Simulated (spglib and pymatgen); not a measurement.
AgPt₃ in Pm-3m

Space group Pm-3m (No. 221); a = b = c = 4.007 Å, α = β = γ = 90.00°

```tsv
atom	site	symmetry	x	y	z
Ag	1a	m-3m	0.0000	0.0000	0.0000
Pt	3c	4/mm.m	0.0000	0.5000	0.5000
```

In the conventional cell, repeated periodically, the Pt atom at (0.0000, 0.5000, 0.5000) of the first cell is removed; no atom relaxes.

Q: Which space group has the crystal after this change?

A: Tetragonal, point group 4/mmm (order 16, from 48), Pearson symbol tP3. Sites in one of the equivalent settings:

Space group P4/mmm (No. 123); a = 4.0068 Å, b = 4.0068 Å, c = 4.0068 Å, α = 90.00°, β = 90.00°, γ = 90.00°

```
atom  site  symmetry       x       y       z
----  ----  --------  ------  ------  ------
Ag      1a     4/mmm  0.0000  0.0000  0.0000
Pt      2e      mmm.  0.0000  0.5000  0.5000
```

The structure is the DFT-relaxed one (GGA, GGA+U or r2SCAN) of Materials Project entry mp-30353. By spglib and pymatgen, symprec 0.01 Å.
